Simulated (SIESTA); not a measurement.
SIESTA 5.4.2, DFT, PBE, numerical atomic orbitals DZP, PseudoDojo PBE standard norm-conserving (rewritten from UPF to PSML): Cs2PdBr6, long cell, atoms displaced (from the phase in space group 225, mp-1205847) (Br24Pd4Cs8), 36 atoms. Basis and mesh were picked for this test and aren't claimed converged.

```json
{
 "cell": "7.61, 7.61, 30.42 Å; 60, 60, 60°",
 "distance_to_the_nearest_atom": "2.42 to 3.77 Å",
 "task": "scf",
 "k mesh": "4×4×1",
 "PAO.BasisSize": "DZP",
 "PAO.EnergyShift": "0.01 Ry",
 "MeshCutoff": "300 Ry",
 "ElectronicTemperature": "300 K",
 "MaxSCFIterations": "200",
 "SCF.DM.Tolerance": "0.0001",
 "Diag.ParallelOverK": "true",
 "SolutionMethod": "diagon (default)",
 "Diag.Algorithm": "Divide-and-Conquer (default)",
 "SCF.H.Tolerance": "0.001 eV (default)",
 "SCF.Mixer.Variant": "stable (default)",
 "k-points": "11",
 "basis_orbitals": "460",
 "electrons": "312",
 "real_space_mesh": "72×72×270"
}
```

Settings of this run: SCF.Mixer.Method = Pulay, SCF.Mixer.Weight = 0.01, SCF.Mixer.History = 6, SCF.Mix.First = true, SCF.Mix = Hamiltonian, SCF.Mixer.Restart = 0; 2 ranks.

| iteration | FreeEng (eV) | dDmax | dHmax (eV) |
|---|---|---|---|
| 1 | -30097.158227 | 1.117321 | 17.165378 |
| 2 | -30100.239754 | 0.017664 | 16.115462 |
| 3 | -30122.674445 | 0.256096 | 1.250860 |
| 4 | -30122.691138 | 0.007828 | 1.228062 |
| 5 | -30123.201313 | 0.050221 | 0.925423 |
| 6 | -30123.234508 | 0.018321 | 1.015603 |
| 7 | -30123.359104 | 0.030195 | 0.224101 |
| 8 | -30123.352183 | 0.006049 | 0.323112 |
| 9 | -30123.375160 | 0.007376 | 0.195054 |
| 10 | -30123.380769 | 0.006274 | 0.106899 |
| 11 | -30123.379775 | 0.001666 | 0.111001 |
| 12 | -30123.382298 | 0.002787 | 0.029843 |
| 13 | -30123.382325 | 0.000064 | 0.029027 |
| 14 | -30123.382591 | 0.001652 | 0.017465 |
| 15 | -30123.382599 | 0.000040 | 0.016087 |
| 16 | -30123.382674 | 0.000251 | 0.013929 |
| 17 | -30123.382738 | 0.000680 | 0.013156 |
| 18 | -30123.382767 | 0.000273 | 0.011679 |
| 19 | -30123.382775 | 0.000067 | 0.011296 |
| 20 | -30123.382819 | 0.000410 | 0.005969 |
| 21 | -30123.382821 | 0.000072 | 0.005197 |
| 22 | -30123.382822 | 0.000065 | 0.005103 |
| 23 | -30123.382825 | 0.000192 | 0.003624 |
| 24 | -30123.382825 | 0.000004 | 0.003429 |
| 25 | -30123.382827 | 0.000129 | 0.001388 |
| 26 | -30123.382827 | 0.000003 | 0.001342 |
| 27 | -30123.382827 | 0.000023 | 0.001054 |
| 28 | -30123.382827 | 0.000042 | 0.000585 |

It converged after 28 SCF iterations.

Question: Which change of one setting makes this cycle converge in far fewer steps?

Answer: This is not unique; one that fits is SCF.Mixer.Weight = 0.25 (12 SCF iterations) or SCF.Mixer.Weight = 0.35 (14 SCF iterations), all else kept. The other changes of this size gave: SCF.Mixer.Weight = 0.5 (17); SCF.Mixer.Weight = 0.05 (19); SCF.Mixer.Weight = 0.02 (25). The first change moves the result by: energy equal as printed, forces (largest component) 0.18 meV/Å, pressure under 0.001 GPa. Counts are of single runs.
